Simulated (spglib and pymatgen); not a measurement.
## LaI structure problem

A powder of LaI is hexagonal.

Simulated powder pattern, Ag Kα, λ = 0.560885 Å (kinematic, ideal powder, no thermal factors, no anomalous dispersion; the 18 strongest lines at most, above 1 %, up to 2θ = 30°):

| 2θ (°) | I/Imax (%) |
|---|---|
| 9.34 | 11 |
| 9.90 | 44 |
| 11.43 | 100 |
| 13.18 | 20 |
| 13.61 | 19 |
| 16.18 | 5.3 |
| 16.21 | 35 |
| 18.99 | 7.7 |
| 19.03 | 7.7 |
| 19.88 | 22 |
| 20.95 | 33 |
| 21.22 | 5.6 |
| 21.95 | 17 |
| 25.09 | 6.7 |
| 25.75 | 20 |
| 26.82 | 5.5 |
| 27.41 | 8.4 |
| 28.26 | 6.6 |

Question: What lattice and cell parameters give these lines?

Answer: Centring P, a = 3.979 Å, b = 3.979 Å, c = 9.774 Å, α = 90.00°, β = 90.00°, γ = 120.00°. Lines: 9.34° (1 0 -1 0), 9.90° (1 0 -1 1), 11.43° (1 0 -1 2), 13.18° (0004), 13.61° (1 0 -1 3), 16.18° (1 0 -1 4), 16.21° (1 1 -2 0), 18.99° (1 0 -1 5), 19.03° (2 0 -2 1), 19.88° (2 0 -2 2), 20.95° (1 1 -2 4), 21.22° (2 0 -2 3), 21.95° (1 0 -1 6), 25.09° (2 1 -3 1), 25.75° (2 1 -3 2), 26.82° (2 1 -3 3), 27.41° (2 0 -2 6), 28.26° (3 0 -3 0). The structure behind the pattern has space group P6₃/mmc (No. 194); the lines alone need not fix it.

The structure is the DFT-relaxed one (GGA, GGA+U or r2SCAN) of Materials Project entry mp-22860. Analysis: spglib and pymatgen, 0.01 Å.
